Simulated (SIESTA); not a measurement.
A self-consistent single point of a (111) slab of NiSi2 (cut from a parent of space group no. 225; 6 atoms in the cell) with SIESTA.

Method: SIESTA with GGA PBE, numerical atomic orbitals DZP, PseudoDojo PBE standard norm-conserving potentials (rewritten from UPF to PSML).

The change in words: vacuum of 5 angstrom (first run: 14 Å). Reference geometry:
```yaml
crystal:
  lattice:
    - [3.81397, 0.00000, 0.00000]
    - [1.90699, 3.30300, 0.00000]
    - [0.00000, 0.00000, 18.67109]
  atoms:
    - { symbol: Ni, position: [0.00000, 0.00000, 0.41661] }
    - { symbol: Ni, position: [0.33333, 0.33333, 0.58339] }
    - { symbol: Si, position: [0.66667, 0.66667, 0.37491] }
    - { symbol: Si, position: [0.33333, 0.33333, 0.45830] }
    - { symbol: Si, position: [0.00000, 0.00000, 0.54170] }
    - { symbol: Si, position: [0.66667, 0.66667, 0.62509] }
```

Reference input (self-consistent single point, DFT, GGA PBE, numerical atomic orbitals DZP, PseudoDojo PBE standard norm-conserving potentials (rewritten from UPF to PSML)): XC.functional = GGA; XC.authors = PBE; potentials = PseudoDojo PBE standard; PAO.BasisSize = DZP; PAO.EnergyShift = 0.01 Ry; MeshCutoff = 300 Ry; kgrid.MonkhorstPack = 5 5 1; OccupationFunction = MP; OccupationMPOrder = 0; ElectronicTemperature = 100 meV; MaxSCFIterations = 150; SCF.Mixer.Method = Broyden. This run's input differs from it in these lines:

```diff
@@ -14,3 +14,3 @@
      1.906986000    3.302996000    0.000000000
-     0.000000000    0.000000000   18.671090000
+     0.000000000    0.000000000    9.671096000
 %endblock LatticeVectors
@@ -18,8 +18,8 @@
 %block AtomicCoordinatesAndAtomicSpecies
-     0.000000000    0.000000000    7.778488121  1
-     1.906983760    1.100997566   10.892601879  1
-     3.813973240    2.201998434    6.999997023  2
-     1.906983760    1.100997566    8.556997889  2
-     0.000000000    0.000000000   10.114092111  2
-     3.813973240    2.201998434   11.671092977  2
+     0.000000000    0.000000000    3.278491873  1
+     1.906983760    1.100997566    6.392604127  1
+     3.813973240    2.201998434    2.499997658  2
+     1.906983760    1.100997566    4.057005430  2
+     0.000000000    0.000000000    5.614090570  2
+     3.813973240    2.201998434    7.171098342  2
 %endblock AtomicCoordinatesAndAtomicSpecies
```

Log, with long lists cut:

```
        iscf     Eharris(eV)        E_KS(eV)     FreeEng(eV)     dDmax    Ef(eV) dHmax(eV)
   scf:    1    -9353.377558    -9516.346889    -9516.372672  1.691402 -2.612913 43.950428
   scf:    2    -9601.606408    -9588.443414    -9588.469166  0.436494 -3.889123  2.340116
   scf:    3    -9589.196563    -9588.893464    -9588.911915  0.024901 -3.922553  0.984110
   scf:    4    -9589.091929    -9589.028251    -9589.049578  0.026441 -3.942433  0.421599
   scf:    5    -9589.084392    -9589.079829    -9589.105273  0.078404 -3.978271  0.540772
   [... 10 lines left out ...]
   scf:   16    -9589.097681    -9589.097682    -9589.122964  0.000074 -3.998637  0.002017
   scf:   17    -9589.097683    -9589.097682    -9589.122965  0.000049 -3.998709  0.001500
   scf:   18    -9589.097684    -9589.097683    -9589.122965  0.000033 -3.998757  0.001149
   scf:   19    -9589.097684    -9589.097683    -9589.122965  0.000025 -3.998795  0.000872
SCF Convergence by DM+H criterion
max |DM_out - DM_in|         :     0.0000249071
max |H_out - H_in|      (eV) :     0.0008721048
SCF cycle converged after 19 iterations

Using DM_out to compute the final energy and forces

siesta: E_KS(eV) =            -9589.0977

siesta: E_KS - E_eggbox =     -9589.0977

siesta: Atomic forces (eV/Ang):
     1   -0.000019   -0.000011   -0.028168
     2    0.000040    0.000023    0.028161
     3    0.000265    0.000152    0.226311
     4   -0.000346   -0.000198   -0.164256
     5    0.000353    0.000202    0.164347
     6   -0.000297   -0.000170   -0.226395
   Tot   -0.000003   -0.000003    0.000000
   Max    0.226395
   Res    0.093704    sqrt( Sum f_i^2 / 3N )
   Max    0.226395    constrained

   [... lines left out ...]
siesta: FreeEng =     -9589.122965
siesta: Cell volume =        121.831931 Ang**3
siesta:         -17.51768967        -14.38473014  kBar
   [... lines left out ...]
   4  4.131   1.011   0.213   0.376   0.358   0.376   0.346   0.311   0.346
   [... 5 lines left out ...]

mulliken: Qtot =       52.000

Mulliken Atomic Populations:
Atom #   charge [q] valence [e]  Species
     1     0.368093   17.631907  Ni
     2     0.368099   17.631901  Ni
     3    -0.237558    4.237558  Si
     4    -0.130541    4.130541  Si
     5    -0.130540    4.130540  Si
     6    -0.237553    4.237553  Si
 Total    -0.000000
```

The run converged in 19 iterations. Against the reference run the free energy rises by 7.4 meV/atom and the largest force goes from 0.251 to 0.226 eV/Å.

The starting cell has typed, rounded lattice constants, without a prior relaxation at this level. The slab is cut from that crystal, and its faces are unrelaxed. Its lattice was rescaled by up to half a per cent. Spin polarisation is off. Values carry the incompleteness of an atom-centred basis.

Cost on one core of a shared machine: roughly 50 s.
